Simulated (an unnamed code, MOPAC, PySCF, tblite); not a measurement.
Bond stretch in B₂, triplet.

Methods: GFN2-xTB, 300 K electronic temperature (tblite); UKS-B3LYP/6-31G* = unrestricted B3LYP/6-31G*, spherical d run with PySCF; PM3, unrestricted, heats of formation (MOPAC); MRCISD+Q = FIC MRCISD+Q on CASSCF(6,8)/cc-pVTZ, frozen core (unnamed code).

Energies relative to the lowest point of each curve near equilibrium, in kcal/mol; the last columns give the difference from MRCISD+Q:

| R / Å | GFN2-xTB | UKS-B3LYP/6-31G* | PM3 | MRCISD+Q | GFN2-xTB − MRCISD+Q | UKS-B3LYP/6-31G* − MRCISD+Q | PM3 − MRCISD+Q |
|---|---|---|---|---|---|---|---|
| 1.21 | 44.4 | 73.2 | 13.2 | 79.1 | -34.7 | -5.9 | -65.9 |
| 1.30 | 9.5 | 34.9 | 1.9 | 39.7 | -30.2 | -4.8 | -37.8 |
| 1.36 | 0.8 | 19.0 | 0.0 | 22.9 | -22.1 | -3.9 | -22.9 |
| 1.44 | 0.0 | 6.4 | 2.0 | 9.0 | -9.0 | -2.6 | -7.0 |
| 1.54 | 8.3 | 0.2 | 9.0 | 1.1 | 7.2 | -1.0 | 7.8 |
| 1.55 | 9.4 | 0.0 | 9.9 | 0.8 | 8.6 | -0.8 | 9.1 |
| 1.61 | 16.2 | 0.1 | 15.6 | 0.0 | 16.2 | 0.1 | 15.6 |
| 1.64 | 19.8 | 0.8 | 18.6 | 0.3 | 19.5 | 0.5 | 18.3 |
| 1.73 | 31.4 | 4.8 | 28.3 | 3.2 | 28.2 | 1.7 | 25.1 |
| 1.79 | 39.5 | 7.6 | 35.0 | 6.3 | 33.2 | 1.3 | 28.7 |

GFN2-xTB is furthest from MRCISD+Q at 1.21 (-34.7 kcal/mol, below); its mean absolute difference over the points is 20.9 kcal/mol.

UKS-B3LYP/6-31G* is furthest from MRCISD+Q at 1.21 (-5.9 kcal/mol, below); its mean absolute difference over the points is 2.3 kcal/mol.

PM3 is furthest from MRCISD+Q at 1.21 (-65.9 kcal/mol, below); its mean absolute difference over the points is 23.8 kcal/mol.

The scan ran from 1.21 to 6.50 Å; beyond the distances shown one of the unrestricted levels run for this scan, shown here or not, changes its spin distribution in one step. The unrestricted determinant behind UKS-B3LYP/6-31G* is spin-contaminated at 1.21 to 1.73 Å (<S²> up to 2.9, against 2.00 for a pure triplet). Also computed but left out beside MRCISD+Q, since their determinant holds another spin at the minimum (<S²> over 0.7 above the pure value): UHF, UCCSD, UCCSD(T), UHF/LANL2DZ, UHF/STO-3G.
